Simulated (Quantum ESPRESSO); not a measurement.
## Habitual settings against a tight run: LaN (P6_3mc, 4 atoms in the cell)

Self-consistent single point.

```
CELL_PARAMETERS angstrom
      4.13622     0.00000     0.00000
     -2.06811     3.58207     0.00000
      0.00000     0.00000     5.92259
ATOMIC_POSITIONS crystal
  La 0.33333 0.66667 0.99755
  La 0.66667 0.33333 0.49755
  N  0.33333 0.66667 0.41245
  N  0.66667 0.33333 0.91245
```

Method: LDA (PZ), GBRV 1.5 ultrasoft (LDA) pseudopotentials (plane waves; Quantum ESPRESSO).

Base settings: ecutwfc = 40 Ry; ecutrho = 200 Ry; occupations = fixed; potentials = {La: la_lda_v1.uspp.F.UPF, N: n_lda_v1.2.uspp.F.UPF}; K_POINTS = automatic 6 6 4 0 0 0; nbnd = 20; conv_thr = 1e-10 Ry.

Tight run (finer mesh or higher cutoff; not a proven limit): ecutwfc: 40 Ry → 56 Ry; ecutrho: 200 Ry → 280 Ry; conv_thr: 1e-10 Ry → 7.3e-11 Ry; K_POINTS: automatic 6 6 4 0 0 0 → automatic 9 9 6 0 0 0. It gave top of the valence band (on the code's own zero) 9.40 eV; gap on the k-point mesh 1.01 eV; pressure -4.38 GPa; largest force (vector length) 0.034 eV/Å.

Quick runs, as changes from the base:
- A: the base itself
- B: ecutwfc: 40 Ry → 24 Ry; ecutrho: 200 Ry → 120 Ry; K_POINTS: automatic 6 6 4 0 0 0 → automatic 6 6 6 1 1 1
- C: ecutwfc: 40 Ry → 25 Ry; occupations: fixed → smearing; nbnd: 20 → default; pseudopotentials: {La: la_lda_v1.uspp.F.UPF, N: n_lda_v1.2.uspp.F.UPF} → {La: La.GGA-PBE-paw-v1.0.UPF, N: N.pbe-n-radius_5.UPF}; K_POINTS: automatic 6 6 4 0 0 0 → automatic 2 2 2 0 0 0; smearing: default → gauss; degauss: default → 0.019992 Ry; input_dft: default → pbesol [PBEsol]
- D: ecutwfc: 40 Ry → 20 Ry; ecutrho: 200 Ry → 100 Ry; occupations: fixed → smearing; nbnd: 20 → default; K_POINTS: automatic 6 6 4 0 0 0 → automatic 4 4 4 0 0 0; smearing: default → mp; degauss: default → 0.036749 Ry

Energies are extrapolated to zero smearing width, which holds to low order in the width alone (under cold and Methfessel-Paxton smearing the free energy itself is taken).

Dashes: time of B, D, under 30 s; energy of C, another energy zero; gap of D, no gap found.

Gaps are read on each run's own mesh, which may miss the band edges.

† marks runs with another functional, U, potentials or spin treatment: their distance from the tight run is not a convergence error alone.

The count of work is k-points × plane waves × bands × iterations; it is no time. Core times come from one kind of shared machine and are given to one figure; runs under 30 s give none.

The starting cell comes from a database of computed structures (which also holds hypothetical and non-ambient phases and stackings), without a prior relaxation at this level. In the base run, with a pressure of about -4 GPa the cell is away from its equilibrium volume at this level.

| run | energy less tight (meV/atom) | pressure less tight (GPa) | largest miss in a force vector (eV/Å) | gap on the mesh less tight (eV) | count of work / tight | core time / tight (rough) |
|---|---|---|---|---|---|---|
| A | 3.1 | 0.04 | 0.001 | 0.000 | 0.23 | 0.3 |
| B | 312.5 | -10.12 | 0.006 | 0.284 | 0.17 | – |
| C† | – | -2.73 | 0.431 | 0.180 | 0.031 | 0.4 |
| D | 925.9 | -22.64 | 0.024 | – | 0.037 | – |

Among the runs at the tight run's level, the energy misses run from 3.1 to 925.9 meV/atom.

Left out of this page: 2 runs of the series outside the window shown, repeating another row's setting, or not comparable.
